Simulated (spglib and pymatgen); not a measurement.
Space group P-62m (No. 189); a = 6.8164 Å, b = 6.8164 Å, c = 3.2987 Å, α = 90.00°, β = 90.00°, γ = 120.00°

```json
[
 {"atom": "Nb", "site": "3g", "symmetry": "m2m", "x": "0.4019", "y": "0.4019", "z": "0.5000"},
 {"atom": "Si", "site": "2c", "symmetry": "-6..", "x": "0.3333", "y": "0.6667", "z": "0.0000"},
 {"atom": "Si", "site": "1b", "symmetry": "-62m", "x": "0.0000", "y": "0.0000", "z": "0.5000"},
 {"atom": "Re", "site": "3f", "symmetry": "m2m", "x": "0.0000", "y": "0.2586", "z": "0.0000"}
]
```

The cell is strained by +3 % along [111]; perpendicular directions and fractional coordinates are kept.

Problem. Give the symmetry of the changed crystal and its independent sites.

Solution. Monoclinic, point group m (order 2, from 12), Pearson symbol mS18. Geometry alone; nothing is said of energy. Sites in one of the equivalent settings:

Space group Cm (No. 8); a = 6.983 Å, b = 11.806 Å, c = 3.318 Å, α = γ = 90.00°, β = 91.33°

| atom | site | symmetry | x | y | z |
|---|---|---|---|---|---|
| Nb | 2a | m | 0.9019 | 0.5000 | 0.5000 |
| Nb | 4b | 1 | 0.2991 | 0.2991 | 0.5000 |
| Si | 4b | 1 | 0.0000 | 0.3333 | 0.0000 |
| Si | 2a | m | 0.5000 | 0.5000 | 0.5000 |
| Re | 2a | m | 0.7414 | 0.0000 | 0.0000 |
| Re | 4b | 1 | 0.1293 | 0.1293 | 0.0000 |

Coordinates from mp-1095061 of the Materials Project (computed, not measured). Analysis: spglib and pymatgen, 0.01 Å.
